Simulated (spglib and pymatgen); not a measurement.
V₆O₁₃ in Pc

Space group Pc (No. 7); a = 10.253 Å, b = 3.753 Å, c = 12.224 Å, α = 90.00°, β = 100.82°, γ = 90.00°

```
atom  site  symmetry       x       y       z
----  ----  --------  ------  ------  ------
V       2a         1  0.3604  0.7486  0.4180
V       2a         1  0.6316  0.2477  0.0907
V       2a         1  0.3634  0.2480  0.2195
V       2a         1  0.6293  0.7483  0.2895
V       2a         1  0.9928  0.7066  0.3484
V       2a         1  0.0002  0.2319  0.1447
O       2a         1  0.9959  0.7417  0.1863
O       2a         1  0.3813  0.2486  0.3854
O       2a         1  0.4090  0.7483  0.2596
O       2a         1  0.9956  0.2500  0.0034
O       2a         1  0.1934  0.7455  0.3893
O       2a         1  0.1955  0.2418  0.1813
O       2a         1  0.4044  0.2494  0.0644
O       2a         1  0.9958  0.2396  0.3246
O       2a         1  0.6094  0.7477  0.1235
O       2a         1  0.5841  0.2482  0.2498
O       2a         1  0.7975  0.2432  0.1177
O       2a         1  0.7981  0.7434  0.3261
O       2a         1  0.5871  0.2501  0.9442
```

**Question.** How many optical modes are there at Γ, of which symmetry, and which show in IR and Raman spectra?

**Answer.** Point group m, 38 atoms in the primitive cell, 114 modes. Γ = 57A' + 57A''. Acoustic: 2A' + A''. IR active: 55A' + 56A''. Raman active: 55A' + 56A''. Silent: none. (Labels as in phonopy's character tables, standard setting.)

The structure is the DFT-relaxed one (GGA, GGA+U or r2SCAN) of Materials Project entry mp-1196958. (spglib and pymatgen; tolerance 0.01 Å.)
